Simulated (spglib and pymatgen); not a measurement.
**LiCdPO4: a form to analyse**

This cell was written in a non-standard basis with a shifted origin.

```cif
data_Cd4Li4O16P4
_chemical_formula_sum 'Cd4 Li4 O16 P4'
_space_group_name_H-M_alt 'P 1'
_space_group_IT_number 1
_cell_length_a 4.86350
_cell_length_b 6.37518
_cell_length_c 13.55841
_cell_angle_alpha 118.047
_cell_angle_beta 111.021
_cell_angle_gamma 90.000
loop_
_space_group_symop_operation_xyz
  'x, y, z'
loop_
_atom_site_label
_atom_site_type_symbol
_atom_site_fract_x
_atom_site_fract_y
_atom_site_fract_z
_atom_site_occupancy
Cd1 Cd 0.83736 0.68461 0.22932 1
Cd2 Cd 0.48870 0.75185 0.79656 1
Cd3 Cd 0.92146 0.18461 0.72932 1
Cd4 Cd 0.40460 0.25185 0.29656 1
Li1 Li 0.16303 0.71823 0.51294 1
Li2 Li 0.16303 0.21823 0.51294 1
Li3 Li 0.16303 0.71823 0.01294 1
Li4 Li 0.16303 0.21823 0.01294 1
O1 O 0.96731 0.06029 0.10500 1
O2 O 0.05312 0.81783 0.66728 1
O3 O 0.39338 0.92460 0.96931 1
O4 O 0.35875 0.37617 0.92088 1
O5 O 0.58162 0.92731 0.16728 1
O6 O 0.78319 0.87617 0.42088 1
O7 O 0.48064 0.01186 0.55657 1
O8 O 0.27294 0.00915 0.35860 1
O9 O 0.93268 0.51186 0.05657 1
O10 O 0.58162 0.31783 0.16728 1
O11 O 0.74444 0.50915 0.85860 1
O12 O 0.84542 0.42460 0.46931 1
O13 O 0.05312 0.42731 0.66728 1
O14 O 0.54287 0.56029 0.60500 1
O15 O 0.74444 0.11863 0.85860 1
O16 O 0.27294 0.61863 0.35860 1
P1 P 0.64759 0.05644 0.10115 1
P2 P 0.85489 0.55644 0.60115 1
P3 P 0.47117 0.88002 0.42473 1
P4 P 0.67847 0.38002 0.92473 1
```

Question: Determine the space group and list the independent atoms.

Answer: Orthorhombic, point group mmm, Pearson symbol oP28; the primitive cell holds 28 atoms. Sites, in one of the equivalent choices of origin:

Space group Pnma (No. 62); a = 10.933 Å, b = 6.375 Å, c = 4.863 Å, α = β = γ = 90.00°

```
atom  site  symmetry       x       y       z
----  ----  --------  ------  ------  ------
Li      4b        -1  0.0000  0.0000  0.5000
Cd      4c       .m.  0.2164  0.2500  0.0421
P       4c       .m.  0.0882  0.7500  0.1037
O       8d         1  0.1543  0.5547  0.2357
O       4c       .m.  0.4079  0.2500  0.2878
O       4c       .m.  0.0436  0.2500  0.7740
```

The structure is the DFT-relaxed one (GGA, GGA+U or r2SCAN) of Materials Project entry mp-9018. (spglib and pymatgen; tolerance 0.01 Å.)
